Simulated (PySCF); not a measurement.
# Exercise with solution: dipole moment from atomic charges

Cl5HSi2, SMILES [Si]([SiH](Cl)Cl)(Cl)(Cl)Cl. Atoms are numbered in the order given.

```xyz
8

Cl     2.1581    -0.0546    -1.6836
Si     1.2784     0.7224     0.0000
Cl     2.1581    -0.0546     1.6836
Si    -0.9154     0.0072     0.0000
Cl    -0.9546    -2.0336     0.0000
Cl    -1.8724     0.7064     1.6670
Cl    -1.8724     0.7064    -1.6670
H      1.4330     2.1940     0.0000
```

Coordinates come from a ωB97X-D3(BJ)/def2-SVP optimisation. Other conformers were not sampled.

Charges (e) from HF/def2-TZVP run with PySCF:

```csv
atom,Mulliken,IAO
Cl1,-0.275,-0.337
Si2,0.572,0.842
Cl3,-0.275,-0.337
Si4,0.748,0.960
Cl5,-0.250,-0.322
Cl6,-0.257,-0.328
Cl7,-0.257,-0.328
H8,-0.004,-0.149
```

The dipole moment of the full density is 1.12 D.

What dipole moment does each set of point charges give, and which comes closer to that of the density?


μ = Σ q r, and 1 e Å = 4.8032 D.
Mulliken: Σ q r = (0.055, 0.585, 0.000) e Å, |μ| = 2.82 D.
IAO: Σ q r = (0.065, 0.516, 0.000) e Å, |μ| = 2.50 D.
IAO comes closer in size. Point charges leave out the atoms' own dipoles (lone pairs, polarised bonds); fits to the potential absorb them, partitions of the density don't.
